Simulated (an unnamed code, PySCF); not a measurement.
This PySCF input computes a PBE0/def2-TZVPD energy:

```python
from pyscf import gto, scf, dft

mol = gto.M(
    atom='''
    O     0.09041697    1.37791382   -0.18779456
    C    -0.00982598   -0.13004891    0.40195624
    H     0.91810424    1.83476373    0.04877502
    H    -0.00181154    0.04836753    1.47563666
    C    -1.32283362   -0.63858445   -0.10532915
    C     1.22945583   -0.80489250   -0.09674474
    H    -1.33371987   -0.70917591   -1.19240562
    H     1.23837083   -0.87677422   -1.18375461
    H    -2.16546243   -0.03824823    0.24093732
    H     2.14052577   -0.31882789    0.25542016
    H    -1.46007508   -1.64261112    0.30298611
    H     1.23250793   -1.81806075    0.31204239
    H    -0.67255296    1.93841150    0.04342497
    ''',
    basis='def2-tzvpd',
    charge=1,
    spin=0,
    verbose=4,
)

mf = dft.RKS(mol, xc='pbe0').density_fit(auxbasis='def2-universal-jkfit')
mf.grids.level = 3
mf.conv_tol = 1e-9
mf.max_cycle = 100
mf.max_memory = 1500
mf.kernel()
if not mf.converged:
    mf = mf.newton()
    mf.kernel(mf.make_rdm1())
mf.analyze()
```

Question: Write an input for the same energy in the unnamed code and say what it gives.

Answer: 
Input for the unnamed code:
```yaml
crystal:
  periodic: [false, false, false]
  atoms:
    - {symbol: O, position_ang: [0.09041697, 1.37791382, -0.18779456]}
    - {symbol: C, position_ang: [-0.00982598, -0.13004891, 0.40195624]}
    - {symbol: H, position_ang: [0.91810424, 1.83476373, 0.04877502]}
    - {symbol: H, position_ang: [-0.00181154, 0.04836753, 1.47563666]}
    - {symbol: C, position_ang: [-1.32283362, -0.63858445, -0.10532915]}
    - {symbol: C, position_ang: [1.22945583, -0.80489250, -0.09674474]}
    - {symbol: H, position_ang: [-1.33371987, -0.70917591, -1.19240562]}
    - {symbol: H, position_ang: [1.23837083, -0.87677422, -1.18375461]}
    - {symbol: H, position_ang: [-2.16546243, -0.03824823, 0.24093732]}
    - {symbol: H, position_ang: [2.14052577, -0.31882789, 0.25542016]}
    - {symbol: H, position_ang: [-1.46007508, -1.64261112, 0.30298611]}
    - {symbol: H, position_ang: [1.23250793, -1.81806075, 0.31204239]}
    - {symbol: H, position_ang: [-0.67255296, 1.93841150, 0.04342497]}
basis:
  gaussian:
    orbitals: def2-TZVPD
hamiltonian:
  xc: {name: PBE0}
total_charge: 1
output: {forces: true}
```
It gives -194.52060 Eh, and PySCF -194.52070 Eh, a difference of 0.10 mEh, from the treatment of integrals and grids.

It need not be the lowest isomer of its formula.
